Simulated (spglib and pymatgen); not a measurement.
Total pair distribution g(r) of the ideal crystal, all pairs weighted alike, broadened by a Gaussian of σ = 0.08 Å:

```
r (Å) | g(r)
      2.1 |  0.00
      2.2 |  0.01
      2.3 | ## 0.44
      2.4 | ################# 3.24
      2.5 | ############################## 5.79
      2.6 | ############# 2.53
      2.7 | ### 0.67
      2.8 | ########### 2.14
      2.9 | ################ 3.02
      3.0 | ###### 1.19
      3.1 | # 0.12
      3.2 |  0.00
      3.3 |  0.00
      3.4 |  0.00
      3.5 |  0.00
      3.6 |  0.00
      3.7 |  0.00
      3.8 |  0.03
      3.9 | ## 0.45
      4.0 | ########### 2.21
      4.1 | ################ 3.00
      4.2 | ###### 1.09
      4.3 | # 0.11
      4.4 |  0.00
      4.5 |  0.02
      4.6 | ### 0.51
      4.7 | ################ 3.12
      4.8 | ######################## 4.72
      4.9 | ############# 2.46
      5.0 | ######## 1.53
      5.1 | ### 0.63
      5.2 |  0.08
      5.3 |  0.00
      5.4 |  0.00
      5.5 |  0.00
      5.6 | # 0.11
      5.7 | ### 0.63
      5.8 | #### 0.77
      5.9 | # 0.20
      6.0 |  0.02
```

Q: To which candidate does the pair distribution belong?
A. Mg2Ge, Fm-3m (No. 225), a = b = c = 6.3686 Å, α = β = γ = 90.00°
B. Fe13Ge3, Pm-3m (No. 221), a = b = c = 5.7652 Å, α = β = γ = 90.00°
C. FeGe, C2/m (No. 12), a = 11.6470 Å, b = 3.9663 Å, c = 4.8950 Å, α = γ = 90.00°, β = 104.13°
D. FeGe, P6/mmm (No. 191), a = b = 4.9976 Å, c = 4.1158 Å, α = β = 90.00°, γ = 120.00°

A: B, Fe13Ge3, Pm-3m (No. 221), a = b = c = 5.7652 Å, α = β = γ = 90.00°

Other candidates: FeGe, DFT-relaxed, Materials Project mp-22478; Mg2Ge, DFT-relaxed, Materials Project mp-408; FeGe, DFT-relaxed, Materials Project mp-22510.

Coordinates from mp-601833 of the Materials Project (computed, not measured). By spglib and pymatgen, symprec 0.01 Å.
